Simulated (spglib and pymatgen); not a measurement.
```cif
data_Cl16Ga4Na4
_chemical_formula_sum 'Na4 Ga4 Cl16'
_space_group_name_H-M_alt 'P212121'
_space_group_IT_number 19
_space_group_name_Hall 'P 2ac 2ab'
_cell_length_a 6.17621
_cell_length_b 9.80326
_cell_length_c 10.26203
_cell_angle_alpha 90.000
_cell_angle_beta 90.000
_cell_angle_gamma 90.000
loop_
_atom_site_label
_atom_site_type_symbol
_atom_site_symmetry_multiplicity
_atom_site_Wyckoff_symbol
_atom_site_fract_x
_atom_site_fract_y
_atom_site_fract_z
_atom_site_occupancy
Na1 Na 4 a 0.06260 0.46326 0.12804 1
Ga1 Ga 4 a 0.46293 0.23593 0.28727 1
Cl1 Cl 4 a 0.32547 0.22884 0.09074 1
Cl2 Cl 4 a 0.36038 0.05928 0.40089 1
Cl3 Cl 4 a 0.18311 0.74069 0.21648 1
Cl4 Cl 4 a 0.32368 0.42146 0.37387 1
```

Q: Which lines does a powder of this crystal give with Co Kα radiation (λ = 1.79026 Å)?

A: Simulated powder pattern, Co Kα, λ = 1.79026 Å (kinematic, ideal powder, no thermal factors, no anomalous dispersion; the 30 strongest lines at most, above 1 %, up to 2θ = 90°):

```json
[
 {"2θ (°)": "19.48", "I/Imax (%)": "100", "hkl": "(101)"},
 {"2θ (°)": "20.09", "I/Imax (%)": "47", "hkl": "(002)"},
 {"2θ (°)": "21.04", "I/Imax (%)": "44", "hkl": "(020)"},
 {"2θ (°)": "22.17", "I/Imax (%)": "13", "hkl": "(111)"},
 {"2θ (°)": "28.30", "I/Imax (%)": "17", "hkl": "(112)"},
 {"2θ (°)": "28.83", "I/Imax (%)": "53", "hkl": "(121)"},
 {"2θ (°)": "29.26", "I/Imax (%)": "57", "hkl": "(022)"},
 {"2θ (°)": "32.18", "I/Imax (%)": "31", "hkl": "(013)"},
 {"2θ (°)": "33.41", "I/Imax (%)": "10", "hkl": "(031)"},
 {"2θ (°)": "33.86", "I/Imax (%)": "39", "hkl": "(122)"},
 {"2θ (°)": "35.24", "I/Imax (%)": "11", "hkl": "(201)"},
 {"2θ (°)": "35.38", "I/Imax (%)": "53", "hkl": "(210)"},
 {"2θ (°)": "36.45", "I/Imax (%)": "37", "hkl": "(113)"},
 {"2θ (°)": "37.56", "I/Imax (%)": "13", "hkl": "(131)"},
 {"2θ (°)": "41.03", "I/Imax (%)": "15", "hkl": "(212)"},
 {"2θ (°)": "41.41", "I/Imax (%)": "16", "hkl": "(221)"},
 {"2θ (°)": "42.84", "I/Imax (%)": "23", "hkl": "(040)"},
 {"2θ (°)": "45.75", "I/Imax (%)": "13", "hkl": "(114)"},
 {"2θ (°)": "45.97", "I/Imax (%)": "12", "hkl": "(203)"},
 {"2θ (°)": "46.38", "I/Imax (%)": "22", "hkl": "(024)"},
 {"2θ (°)": "47.47", "I/Imax (%)": "9.4", "hkl": "(141)"},
 {"2θ (°)": "47.75", "I/Imax (%)": "11", "hkl": "(042)"},
 {"2θ (°)": "48.19", "I/Imax (%)": "9.7", "hkl": "(231)"},
 {"2θ (°)": "52.92", "I/Imax (%)": "16", "hkl": "(015)"},
 {"2θ (°)": "55.64", "I/Imax (%)": "10", "hkl": "(134)"},
 {"2θ (°)": "57.32", "I/Imax (%)": "22", "hkl": "(321)"},
 {"2θ (°)": "60.99", "I/Imax (%)": "22", "hkl": "(303)"},
 {"2θ (°)": "62.00", "I/Imax (%)": "23", "hkl": "(035)"},
 {"2θ (°)": "65.73", "I/Imax (%)": "19", "hkl": "(332)"},
 {"2θ (°)": "67.37", "I/Imax (%)": "18", "hkl": "(225)"}
]
```

Coordinates from mp-1190761 of the Materials Project (computed, not measured). Analysis: spglib and pymatgen, 0.01 Å.
